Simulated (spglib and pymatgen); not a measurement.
Space group Cmce (No. 64); a = 5.7296 Å, b = 5.7157 Å, c = 20.5042 Å, α = β = γ = 90.00°

```tsv
atom	site	symmetry	x	y	z
Gd	8f	m..	0.0000	0.2628	0.3828
As	8f	m..	0.0000	0.2630	0.1547
As	8d	2..	0.2728	0.0000	0.0000
Au	8e	.2.	0.2500	0.0159	0.2500
```

Q: Generate every atomic position in the conventional cell.

A: 32 atoms, in fractional coordinates:

```json
[
 {"atom": "Gd", "x": "0.0000", "y": "0.2372", "z": "0.8828"},
 {"atom": "Gd", "x": "0.0000", "y": "0.2628", "z": "0.3828"},
 {"atom": "Gd", "x": "0.0000", "y": "0.7372", "z": "0.6172"},
 {"atom": "Gd", "x": "0.0000", "y": "0.7628", "z": "0.1172"},
 {"atom": "Gd", "x": "0.5000", "y": "0.2372", "z": "0.6172"},
 {"atom": "Gd", "x": "0.5000", "y": "0.2628", "z": "0.1172"},
 {"atom": "Gd", "x": "0.5000", "y": "0.7372", "z": "0.8828"},
 {"atom": "Gd", "x": "0.5000", "y": "0.7628", "z": "0.3828"},
 {"atom": "As", "x": "0.0000", "y": "0.2370", "z": "0.6547"},
 {"atom": "As", "x": "0.0000", "y": "0.2630", "z": "0.1547"},
 {"atom": "As", "x": "0.0000", "y": "0.7370", "z": "0.8453"},
 {"atom": "As", "x": "0.0000", "y": "0.7630", "z": "0.3453"},
 {"atom": "As", "x": "0.5000", "y": "0.2370", "z": "0.8453"},
 {"atom": "As", "x": "0.5000", "y": "0.2630", "z": "0.3453"},
 {"atom": "As", "x": "0.5000", "y": "0.7370", "z": "0.6547"},
 {"atom": "As", "x": "0.5000", "y": "0.7630", "z": "0.1547"},
 {"atom": "As", "x": "0.2272", "y": "0.0000", "z": "0.5000"},
 {"atom": "As", "x": "0.2272", "y": "0.5000", "z": "0.0000"},
 {"atom": "As", "x": "0.2728", "y": "0.0000", "z": "0.0000"},
 {"atom": "As", "x": "0.2728", "y": "0.5000", "z": "0.5000"},
 {"atom": "As", "x": "0.7272", "y": "0.0000", "z": "0.0000"},
 {"atom": "As", "x": "0.7272", "y": "0.5000", "z": "0.5000"},
 {"atom": "As", "x": "0.7728", "y": "0.0000", "z": "0.5000"},
 {"atom": "As", "x": "0.7728", "y": "0.5000", "z": "0.0000"},
 {"atom": "Au", "x": "0.2500", "y": "0.0159", "z": "0.2500"},
 {"atom": "Au", "x": "0.2500", "y": "0.4841", "z": "0.7500"},
 {"atom": "Au", "x": "0.2500", "y": "0.5159", "z": "0.2500"},
 {"atom": "Au", "x": "0.2500", "y": "0.9841", "z": "0.7500"},
 {"atom": "Au", "x": "0.7500", "y": "0.0159", "z": "0.2500"},
 {"atom": "Au", "x": "0.7500", "y": "0.4841", "z": "0.7500"},
 {"atom": "Au", "x": "0.7500", "y": "0.5159", "z": "0.2500"},
 {"atom": "Au", "x": "0.7500", "y": "0.9841", "z": "0.7500"}
]
```

Structure: Materials Project mp-1189241, relaxed with DFT. (spglib and pymatgen; tolerance 0.01 Å.)
